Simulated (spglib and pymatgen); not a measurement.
# Nb3Te in Pm-3n

Space group Pm-3n (No. 223); a = 5.291 Å, b = 5.291 Å, c = 5.291 Å, α = 90.00°, β = 90.00°, γ = 90.00°

| atom | site | symmetry | x | y | z |
|---|---|---|---|---|---|
| Nb | 6c | -4m.2 | 0.0000 | 0.5000 | 0.2500 |
| Te | 2a | m-3. | 0.0000 | 0.0000 | 0.0000 |

Problem. What layers does a cut along (110) meet, and what is the surface unit cell?

Solution. Surface mesh 5.291 Å × 7.483 Å, angle 90.0°, area 39.59 Å². The stacking repeats (up to a lateral shift) every 3.741 Å. Layers (atoms within 0.1 Å grouped), per mesh:

```json
[
 {"layer": "1", "height (Å)": "0.00", "atoms": "Nb2", "gap to next (Å)": "0.94"},
 {"layer": "2", "height (Å)": "0.94", "atoms": "Te2", "gap to next (Å)": "0.94"},
 {"layer": "3", "height (Å)": "1.87", "atoms": "Nb2", "gap to next (Å)": "0.94"},
 {"layer": "4", "height (Å)": "2.81", "atoms": "Nb2", "gap to next (Å)": "0.94"}
]
```

Structure: Materials Project mp-570751, relaxed with DFT. By spglib and pymatgen, symprec 0.01 Å.
